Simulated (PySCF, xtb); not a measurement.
C4H5BO2, SMILES B1(C=C)OCC1=O. The values are those of a single conformer.

Harmonic wavenumbers (cm⁻¹) from GFN2-xTB in xtb at its own minimum, in rising order: 74, 115, 149, 201, 375, 446, 469, 611, 629, 700, 876, 928, 937, 984, 1026, 1031, 1093, 1127, 1206, 1248, 1309, 1408, 1423, 1644, 1837, 2959, 2966, 3040, 3087, 3117.

What does PBE-D3(BJ)/def2-SVP run with PySCF give at its own minimum? (An estimate is asked for; the answer gives what the named calculation found.)

94, 109, 177, 239, 348, 460, 475, 609, 657, 674, 885, 902, 957, 966, 979, 1010, 1112, 1133, 1204, 1240, 1329, 1392, 1431, 1625, 1835, 2973, 3048, 3055, 3078, 3153. Paired by order, the mean absolute difference is 20 cm⁻¹ and the zero-point energies are 52.9 and 53.1 kcal/mol.
